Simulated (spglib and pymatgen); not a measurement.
Nb(SBr)₂ structure problem

Space group P-1 (No. 2); a = 6.6230 Å, b = 6.6285 Å, c = 7.5577 Å, α = 89.95°, β = 67.90°, γ = 60.46°

| atom | site | symmetry | x | y | z |
|---|---|---|---|---|---|
| Nb | 2i | 1 | 0.1262 | 0.1251 | 0.9996 |
| S | 2i | 1 | 0.2021 | 0.7610 | 0.1283 |
| S | 2i | 1 | 0.8607 | 0.0542 | 0.2989 |
| Br | 2i | 1 | 0.2384 | 0.4202 | 0.7731 |
| Br | 2i | 1 | 0.3536 | 0.1742 | 0.2269 |

Problem. List the strongest reflections for neutron radiation (λ = 1.5401 Å).

Solution. Simulated powder pattern, neutron, λ = 1.5401 Å (kinematic, ideal powder, no thermal factors, coherent scattering alone; the 30 strongest lines at most, above 1 %, up to 2θ = 90°):

```tsv
2θ (°)	I/Imax (%)	hkl
12.97	100	(001)
15.91	18	(110)
16.37	22	(101)
26.12	18	(002)
28.93	25	(1 -1 0)
30.01	60	(1 2 -1)
30.87	68	(212)
31.53	17	(0 -2 1)
34.48	19	(200)
36.24	35	(-1 1 1)
37.29	30	(021)
37.65	19	(2 2 -1)
37.92	33	(1 2 -2)
39.21	31	(1 -1 3)
39.25	23	(213)
41.33	17	(1 -2 1)
42.28	20	(312)
42.67	21	(1 3 -1)
42.71	25	(231)
44.47	24	(320)
50.26	46	(1 -1 4)+(214)
53.73	19	(004)
58.00	17	(2 -2 3)
58.27	19	(341)
58.33	20	(431)
64.36	22	(410)
68.34	24	(142)
76.92	18	(-2 2 2)+(2 -3 0)
84.31	17	(0 -5 2)
85.88	20	(3 2 -4)
```

Structure: Materials Project mp-1079487, relaxed with DFT. By spglib and pymatgen, symprec 0.01 Å.
